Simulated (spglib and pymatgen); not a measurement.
Simulated powder pattern, Co Kα, λ = 1.79026 Å (kinematic, ideal powder, no thermal factors, no anomalous dispersion; the 14 strongest lines at most, above 1 %, up to 2θ = 90°):

```tsv
2θ (°)	I/Imax (%)
10.42	38
20.93	9.7
32.12	100
37.12	67
40.51	32
42.61	27
44.37	58
53.83	63
63.20	17
64.08	15
67.19	13
70.96	36
72.24	14
88.43	13
```

### Question
To which candidate does the pattern belong?
A) ErZnGa, P6₃/mmc (No. 194), a = b = 4.4071 Å, c = 7.0780 Å, α = β = 90.00°, γ = 120.00°
B) Er(ZnP)3, P6₃/mmc (No. 194), a = b = 3.9550 Å, c = 19.7093 Å, α = β = 90.00°, γ = 120.00°
C) ErZnPt, Pnma (No. 62), a = 6.8897 Å, b = 4.0493 Å, c = 8.1249 Å, α = β = γ = 90.00°
D) Zn3PBr3, Pm (No. 6), a = 6.5971 Å, b = 4.0066 Å, c = 6.9334 Å, α = γ = 90.00°, β = 90.63°

### Answer
B, Er(ZnP)3, P6₃/mmc (No. 194), a = b = 3.9550 Å, c = 19.7093 Å, α = β = 90.00°, γ = 120.00°

Other candidates: ErZnGa, DFT-relaxed, Materials Project mp-1018690; Zn3PBr3, DFT-relaxed, Materials Project mp-1215629; ErZnPt, DFT-relaxed, Materials Project mp-1102795.

Structure: Materials Project mp-1212805, relaxed with DFT. By spglib and pymatgen, symprec 0.01 Å.
